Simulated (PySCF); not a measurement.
Gas-phase reaction: 5 CHCl₂F = 3 CCl₃F + CH₂F₂ + H + CH₂Cl

Computed with PySCF and rigid-rotor harmonic-oscillator thermochemistry at 1 bar. † marks an energy on the PBE0/def2-TZVP geometry and frequencies; other levels use their own. CCSD(T) freezes the core. Open shells (unrestricted): H (multiplicity 2), CH₂Cl (multiplicity 2); the rest are closed-shell singlets. B3LYP is the form with VWN-RPA correlation. CH₂Cl: computed as isolated molecules; such fragments, hydroxides, amides, oligomers or adducts are transient or little studied in the gas. CCSD(T) isn't extrapolated to the basis-set limit; its ΔH°(298 K) is 406.5 kJ in def2-SVP and 439.9 kJ in def2-TZVPP. The harmonic model lacks anharmonicity and excited electronic states, which grow with temperature; levels with a mode under 35 cm⁻¹ are left out.

| level | ΔE electronic, kJ | ΔH°(298 K), kJ | ΔS°(298 K), J/K | ΔG°(1200 K), kJ |
|---|---|---|---|---|
| B3LYP/def2-TZVP† | 484 | 446 | 71 | 339 |
| BLYP/def2-TZVP† | 477 | 438 | 71 | 332 |
| CCSD(T)/def2-SVP† | 445 | 407 | 71 | 300 |
| HF/def2-TZVP† | 408 | 369 | 71 | 262 |
| PBE/def2-SVP | 452 | 415 | 73 | 307 |
| PBE/def2-TZVP† | 468 | 429 | 71 | 323 |
| PBE0/def2-QZVP† | 475 | 436 | 71 | 329 |
| PBE0/def2-SVP† | 458 | 419 | 71 | 312 |
| ωB97M-V/def2-TZVP† | 476 | 437 | 71 | 331 |
ΔH° is lowest at HF/def2-TZVP† and highest at B3LYP/def2-TZVP†. No reference value is set beside these.
